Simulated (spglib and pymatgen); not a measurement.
Dy$_{2}$Ge$_{2}$O$_{7}$: a form to analyse

This cell was written in a non-standard basis with a shifted origin.

```
Dy2Ge2O7
1.0
   -4.54350    -4.56517     4.85038
    3.49593    -4.56517     0.00000
    6.99186     0.00000     0.00000
Dy Ge O
2 2 7
Direct
  0.52270   0.95394   0.85422
  0.52270   0.17708   0.24265
  0.93278   0.15256   0.18896
  0.11262   0.97272   0.91078
  0.24695   0.84209   0.67091
  0.30938   0.45992   0.25280
  0.79845   0.29059   0.42513
  0.02270   0.04462   0.05888
  0.73602   0.03328   0.16298
  0.73608   0.66610   0.84279
  0.30932   0.09286   0.94011
```

**Question.** Reduce this cell to its standard setting and name the space group.

**Answer.** Monoclinic, point group 2, Pearson symbol mS22; the primitive cell holds 11 atoms. Sites, in one of the equivalent choices of origin:

Space group C2 (No. 5); a = 6.9919 Å, b = 9.1303 Å, c = 4.9622 Å, α = 90.00°, β = 102.19°, γ = 90.00°

```csv
atom,site,symmetry,x,y,z
Dy,2a,2,0.0000,0.6982,0.0000
Dy,2a,2,0.0000,0.3097,0.0000
Ge,4c,1,0.2290,0.0054,0.4101
O,4c,1,0.2380,0.8470,0.2134
O,4c,1,0.2418,0.1634,0.2133
O,4c,1,0.1014,0.5035,0.2758
O,2b,2,0.5000,0.5144,0.5000
```

Structure: Materials Project mp-768241, relaxed with DFT. By spglib and pymatgen, symprec 0.01 Å.
